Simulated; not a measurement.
cyanogen (C2N2), singlet, at a GFN2-xTB geometry. Base run: the program with R2SCAN/6-31G**.

Geometry (Å):
```xyz
4

N      0.0000     0.0000    -1.8351
C      0.0000     0.0000    -0.6891
C      0.0000     0.0000     0.6891
N      0.0000     0.0000     1.8351
```
All else is at the program's defaults.
Base energy -185.54582 Eh.

Each row names what was changed in the base input (with any setting that the change needs).

```json
[
 {"change": "base", "ΔE vs base (kcal/mol)": "0.000"},
 {"change": "final_grid = 6, 12, 29", "ΔE vs base (kcal/mol)": "-0.105"},
 {"change": "final_grid = 10, 20, 41", "ΔE vs base (kcal/mol)": "-0.036"},
 {"change": "lower_state_search = full", "ΔE vs base (kcal/mol)": "0.000"},
 {"change": "fitting.mean_field = cc-pVTZ-JKFIT", "ΔE vs base (kcal/mol)": "-0.027"},
 {"change": "forces = on", "ΔE vs base (kcal/mol)": "0.000"},
 {"change": "nuclear_model = gaussian", "ΔE vs base (kcal/mol)": "0.013"},
 {"change": "point_charge = charge:-1.0 position_ang:-1.4279, 1.2351, -4.4513", "ΔE vs base (kcal/mol)": "1.44"},
 {"change": "final_grid = 14, 28, 59", "ΔE vs base (kcal/mol)": "-0.003"},
 {"change": "lower_state_search = off", "ΔE vs base (kcal/mol)": "0.000"},
 {"change": "final_grid = 4, 8, 17", "ΔE vs base (kcal/mol)": "-2.34"}
]
```
